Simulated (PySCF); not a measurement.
HMoO, SMILES [OH][Mo] (connectivity only; charge and spin as stated), neutral, multiplicity 6.

Coordinates come from a PBE-D3(BJ)/def2-TZVPD optimisation. The spin state was assumed, not searched. The def2 effective core potentials stand for the cores of Mo; spin–orbit coupling is left out.

All values below come from PBE/def2-TZVPD run with PySCF.

Gas-phase values at a fixed geometry.

Problem. Estimate the frontier levels, dipole moment and polarisability. (The exact figures need the calculation; the answer reports its results.)

Solution. 
```json
{
  "α spin, highest occupied and lowest empty level": "-4.06 and -2.64 eV",
  "β spin, highest occupied and lowest empty level": "-7.20 and -2.35 eV",
  "dipole_moment": "1.86 D",
  "quadrupole, principal values (traceless, Buckingham form, about the centre of nuclear charge)": "-4.02, -2.13, 6.15 D·Å",
  "mean_static_polarisability": "63.7 bohr³ (9.44 Å³)",
  "polarisability_principal_values": "61.0, 61.4, 68.8 bohr³",
  "⟨S²⟩": "8.760 (pure state 8.75)"
}
```
